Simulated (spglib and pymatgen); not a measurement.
Simulated powder pattern, Cu Kα1, λ = 1.54056 Å (kinematic, ideal powder, no thermal factors, no anomalous dispersion; the 14 strongest lines at most, above 1 %, up to 2θ = 90°):

```csv
2θ (°),I/Imax (%)
15.47,35
22.07,55
22.18,51
22.40,53
31.23,44
31.49,97
31.65,100
32.22,47
38.57,97
39.40,96
45.02,49
45.26,43
45.72,45
66.10,29
```

Pick the candidate that matches the pattern.
(A) In2Ni3S2, R-3m, hexagonal axes (No. 166), a = b = 5.3777 Å, c = 13.4821 Å, α = β = 90.00°, γ = 120.00°
(B) Ni3(BiS)2, C2/m (No. 12), a = 11.1034 Å, b = 8.0480 Å, c = 7.9353 Å, α = γ = 90.00°, β = 133.84°
(C) TlBiS2, R-3m, hexagonal axes (No. 166), a = b = 4.1230 Å, c = 22.2220 Å, α = β = 90.00°, γ = 120.00°
(D) Cs2Ni3S4, Fmmm (No. 69), a = 5.9751 Å, b = 10.1338 Å, c = 14.6924 Å, α = β = γ = 90.00°

B, Ni3(BiS)2, C2/m (No. 12), a = 11.1034 Å, b = 8.0480 Å, c = 7.9353 Å, α = γ = 90.00°, β = 133.84°

Other candidates: TlBiS2, DFT-relaxed, Materials Project mp-554310; Cs2Ni3S4, DFT-relaxed, Materials Project mp-1080141; In2Ni3S2, DFT-relaxed, Materials Project mp-20708.

Coordinates from mp-553994 of the Materials Project (computed, not measured). By spglib and pymatgen, symprec 0.01 Å.
